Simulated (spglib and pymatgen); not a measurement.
## ZrVFe in Amm2

Space group Amm2 (No. 38); a = 8.319 Å, b = 5.130 Å, c = 8.734 Å, α = β = γ = 90.00°

```
atom  site  symmetry       x       y       z
----  ----  --------  ------  ------  ------
Zr      4c       .m.  0.1844  0.0000  0.6687
Zr      4c       .m.  0.3034  0.0000  0.3352
V       2a       mm2  0.0000  0.0000  0.1611
V       4e       m..  0.5000  0.2509  0.0854
V       2b       mm2  0.5000  0.5000  0.3321
Fe      4c       .m.  0.2466  0.0000  0.0010
Fe      4d       m..  0.0000  0.2479  0.4130
```

**Question.** Generate every atomic position in the conventional cell.

**Answer.** 24 atoms, in fractional coordinates:

```tsv
atom	x	y	z
Zr	0.1844	0.0000	0.6687
Zr	0.1844	0.5000	0.1687
Zr	0.8156	0.0000	0.6687
Zr	0.8156	0.5000	0.1687
Zr	0.3034	0.0000	0.3352
Zr	0.3034	0.5000	0.8352
Zr	0.6966	0.0000	0.3352
Zr	0.6966	0.5000	0.8352
V	0.0000	0.0000	0.1611
V	0.0000	0.5000	0.6611
V	0.5000	0.2491	0.5854
V	0.5000	0.2509	0.0854
V	0.5000	0.7491	0.0854
V	0.5000	0.7509	0.5854
V	0.5000	0.0000	0.8321
V	0.5000	0.5000	0.3321
Fe	0.2466	0.0000	0.0010
Fe	0.2466	0.5000	0.5010
Fe	0.7534	0.0000	0.0010
Fe	0.7534	0.5000	0.5010
Fe	0.0000	0.2479	0.4130
Fe	0.0000	0.2521	0.9130
Fe	0.0000	0.7479	0.9130
Fe	0.0000	0.7521	0.4130
```

The structure is the DFT-relaxed one (GGA, GGA+U or r2SCAN) of Materials Project entry mp-1215241. By spglib and pymatgen, symprec 0.01 Å.
